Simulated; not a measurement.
Worked example: self-consistent single point of the (001) slab of ZrSi2 (parent structure as set up here; 6 atoms in the cell) in the unnamed code.

Level of theory: PBEsol, default PAW files made with PBE (plane waves; the unnamed code).

```
ZrSi2
1.0
    3.40845     0.00000     0.00000
    0.00000     3.40845     0.00000
    0.00000     0.00000    20.96840
Zr Si
2 4
Direct
  0.00000   0.00000   0.66616
  0.50000   0.50000   0.46724
  0.00000   0.00000   0.40171
  0.50000   0.50000   0.33384
  0.50000   0.50000   0.60064
  0.00000   0.00000   0.53276
```

Reference input (self-consistent single point, DFT, PBEsol, plane waves, default PAW files made with PBE): basis.ecutwfc = 420 eV; kpoints.mp_grid.grid = 7 7 1; hamiltonian.xc = pbesol; hamiltonian.pseudopotentials = {kind: paw} (the program's default PAW files); scf.occupations.method = cold; scf.occupations.width = 0.05 eV. This run's input differs from it in these lines:

Input for the unnamed code:
```diff
@@ -20,3 +20,3 @@
 scf:
-  occupations: { method: cold, width: 0.05 }
+  occupations: { method: methfessel_paxton, width: 0.2 }
 output:
```

Output (repeated stretches shortened):

```
SCF iter   1: F=—  HF=-10742.409545 eV  |F-HF|=—  |Δ(HF+E_count)|=         —  Δρ=4.57e-3  dr2=5.46e-1  ethr=1.77e-3  ⟨swp⟩=7.5  Hψ=1432  notcnv=0
all-band conjugate gradients solve this SCF's bands
preconditioner: auto → LDOS
SCF iter   2: F=—  HF=-10742.391681 eV  |F-HF|=—  |Δ(HF+E_count)|=   1.79e-2  S|Δr|=    0.00e0  Δρ=1.87e-3  dr2=5.56e-2  ethr=1.37e-3  ⟨swp⟩=1.0  Hψ=340  notcnv=0
   [... lines left out ...]
SCF iter   8: F=—  HF=-10742.390423 eV  |F-HF|=—  |Δ(HF+E_count)|=   9.12e-7  S|Δr|=    0.00e0  Δρ=8.78e-6  dr2=5.86e-7  ethr=6.11e-9  ⟨swp⟩=2.1  Hψ=405  notcnv=0
SCF iter   9: F=—  HF=-10742.390423 eV  |F-HF|=—  |Δ(HF+E_count)|=   2.55e-7  S|Δr|=    0.00e0  Δρ=3.32e-6  dr2=2.25e-7  ethr=1.46e-9  ⟨swp⟩=2.6  Hψ=381  notcnv=0
SCF iter  10: F=-10742.390423 eV  HF=-10742.390423 eV  |F-HF|=1.96e-9  |Δ(HF+E_count)|=   2.57e-8  S|Δr|=    0.00e0  Δρ=1.25e-6  dr2=1.00e-8  ethr=2.50e-10  ⟨swp⟩=9.3  Hψ=1185  notcnv=0
SCF 1 converged in 10 iterations: F = -10742.390423 eV  dr2 = 1.00e-8
Stability not checked (fill_not_monotonic)
Free energy (F): -10742.390423 eV
Internal energy: -10742.362340 eV  (E = F + TS)
E sigma→0 (E₀):  -10742.383403 eV
Entropy (-TS):   -0.028083 eV (-4.680 meV/atom)
Fermi energy:    2.548625 eV
--- Forces (eV/Å), atoms counted from 1 ---
  atom   1  Zr    -0.00000000     0.00000000     0.15897515
  atom   2  Zr    -0.00000000     0.00000000    -0.46203244
  atom   3  Si    -0.00000000     0.00000000    -0.73279401
  atom   4  Si     0.00000000     0.00000000     0.91970032
  atom   5  Si     0.00000000     0.00000000    -0.49503722
  atom   6  Si     0.00000000     0.00000000     0.61120695
--- Stress (GPa, compression-positive) ---
       -2.836341       0.000000      -0.000000
        0.000000      -2.836341       0.000000
       -0.000000       0.000000      -0.957966
  P = ⅓ Tr σ = -2.2102 GPa (-22.102 kbar)
  The stress holds the Pulay correction. Without it, at fixed plane waves, as pw.x and ABINIT print it: P = -2.2230 GPa
```

The run converged in 10 iterations. Against the reference run the free energy falls by 2.5 meV/atom and the largest force goes from 0.867 to 0.920 eV/Å.

The starting cell was generated: these elements placed on a structure prototype, without a prior relaxation; it need not be a known phase or ordering of this composition. The slab is cut from that crystal, and its faces are unrelaxed. Spin polarisation is off, though cut faces can carry moments; the slab shows no gap. The two faces of this cut differ, and no dipole correction was used.
